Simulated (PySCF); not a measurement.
Gas-phase reaction: 2 SiHCl₂ + Cl ⇌ SiH₂Cl₂ + SiCl₃

Energies from PySCF, thermal terms from the rigid-rotor harmonic-oscillator model, ideal gas at 1 bar. † marks an energy on the PBE0/def2-TZVP geometry and frequencies; other levels use their own. MP2 and CCSD(T) freeze the core. 6-31G* has spherical d functions here. Open shells (unrestricted): SiHCl₂ (multiplicity 2), Cl (multiplicity 2), SiCl₃ (multiplicity 2); the rest are closed-shell singlets. Spin-orbit splitting is ignored; it lowers the true energy and changes the entropy of Cl. B3LYP is the form with VWN-RPA correlation. SiHCl₂: computed as isolated molecules; such fragments, hydroxides, amides, oligomers or adducts are transient or little studied in the gas. MP2 isn't extrapolated to the basis-set limit. CCSD(T) isn't extrapolated to the basis-set limit.

PBE0/def2-TZVP gives ΔH°(298 K) = -448 kJ.

Question: What do MP2/def2-TZVPP†, B3LYP/6-31G*, CCSD(T)/def2-SVP† give?

Answer: MP2/def2-TZVPP†: -473 kJ; B3LYP/6-31G*: -417 kJ; CCSD(T)/def2-SVP†: -422 kJ. For scale, ΔH°(298 K) is -448 kJ at this level, -470 kJ at ωB97M-V/def2-TZVP†, and runs from -510 to -328 kJ over the 20 levels computed († marks an energy on the PBE0/def2-TZVP geometry).
